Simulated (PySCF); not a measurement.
Gas-phase reaction: AlCl2OH + Al2H6 → 2 AlCl + AlOH + 6 H

Energies from PySCF, thermal terms from the rigid-rotor harmonic-oscillator model, ideal gas at 1 bar. † marks an energy on the PBE0/def2-TZVP geometry and frequencies; other levels use their own. MP2 and CCSD(T) freeze the core. Open shells (unrestricted): H (multiplicity 2); the rest are closed-shell singlets. AlCl2OH, Al2H6: computed as isolated molecules; such fragments, hydroxides, amides, oligomers or adducts are transient or little studied in the gas. MP2 isn't extrapolated to the basis-set limit. CCSD(T) isn't extrapolated to the basis-set limit.

```
level                ΔH°(298 K), kJ
-------------------  --------------
BLYP/def2-TZVP†                   ?
CCSD(T)/def2-SVP†              1565
CCSD(T)/def2-TZVPP†            1621
HF/def2-TZVP†                  1311
MP2/def2-SVP†                  1533
MP2/def2-TZVPP†                   ?
PBE/def2-SVP                   1559
PBE0/def2-QZVP†                1590
PBE0/def2-SVP†                 1587
LDA/def2-TZVP†                    ?
ωB97M-V/def2-TZVP†                ?
```

**Question.** Some entries are withheld; supply them.

**Answer.** 
- BLYP/def2-TZVP†, ΔH°(298 K), kJ: 1545
- MP2/def2-TZVPP†, ΔH°(298 K), kJ: 1581
- LDA/def2-TZVP†, ΔH°(298 K), kJ: 1742
- ωB97M-V/def2-TZVP†, ΔH°(298 K), kJ: 1602
